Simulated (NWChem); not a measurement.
```csv
,SMILES,formula,geometry optimised at
A,Cl[Se]I,SeICl,PBE0/def2-SVP
B,[N](C)(C)[InH2],C2H8InN,PBE0/def2-SVP
C,C[S][Mg][CH3],C2H6MgS,PBE0/def2-SVP
D,[OH][Sb]([OH])[SiH3],SiSbH5O2,PBE0/def2-SVP
```

### Question
Rank by dipole moment, lowest first, as NWChem gives it at B3LYP/def2-SVP; def2 core potentials past Kr. Flexible species stand in one conformer each, which need not be the lowest.

### Answer
B (0.26 D), A (0.94 D), D (1.22 D), C (1.59 D)
